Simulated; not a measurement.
# Convergence series on LaAsO4 (I4_1/amd, 12 atoms in the cell)

Space group I4₁/amd, origin choice 1 (No. 141); a = b = 7.3960 Å, c = 6.5769 Å, α = β = γ = 90.00°

```csv
atom,site,symmetry,x,y,z
La,4a,-4m2,0.0000,0.0000,0.0000
As,4b,-4m2,0.0000,0.0000,0.5000
O,16h,.m.,0.3227,0.0000,0.0857
```
(The calculation used a cell of 12 atoms; values per cell refer to that cell.)

Method of the run: HSE06, default PAW files made with PBE (plane waves).

The starting cell comes from a database of computed structures (which also holds hypothetical and non-ambient phases and stackings), without a prior relaxation at this level. The program's pressure includes its estimate of the finite-basis (Pulay) stress.

Held fixed: basis.ecutwfc = 30.9 Ry; hamiltonian.xc = hse06; hamiltonian.pseudopotentials = {kind: paw} (the program's default PAW files); scf.occupations.method = gaussian; scf.occupations.width = 0.0015 Ry.

ΔF is the free energy per atom less that of the last row (4 4 4).

```json
[
 {"kpoints.mp_grid.grid": "1 1 1", "ΔF (meV/atom)": "141.4", "pressure (GPa)": "-0.18", "largest force (eV/Å)": "0.817", "gap on the mesh (eV)": "6.072", "k-points": "1", "iterations": "18"},
 {"kpoints.mp_grid.grid": "2 2 2", "ΔF (meV/atom)": "1.33", "pressure (GPa)": "-1.70", "largest force (eV/Å)": "0.520", "gap on the mesh (eV)": "6.001", "k-points": "4", "iterations": "17"},
 {"kpoints.mp_grid.grid": "3 3 3", "ΔF (meV/atom)": "0.13", "pressure (GPa)": "-1.72", "largest force (eV/Å)": "0.510", "gap on the mesh (eV)": "6.017", "k-points": "6", "iterations": "17"},
 {"kpoints.mp_grid.grid": "4 4 4", "ΔF (meV/atom)": "0.00", "pressure (GPa)": "-1.72", "largest force (eV/Å)": "0.510", "gap on the mesh (eV)": "5.998", "k-points": "13", "iterations": "17"}
]
```

Energy within 1 meV/atom of the last row: from kpoints.mp_grid.grid = 3 3 3 on; the one before it is off by 1.3 meV/atom. Only the last setting checks this, so the series should go further.

The gap is read on the k-point mesh of the run and can differ from the gap over the whole zone at this level.

Keys are those of the program.
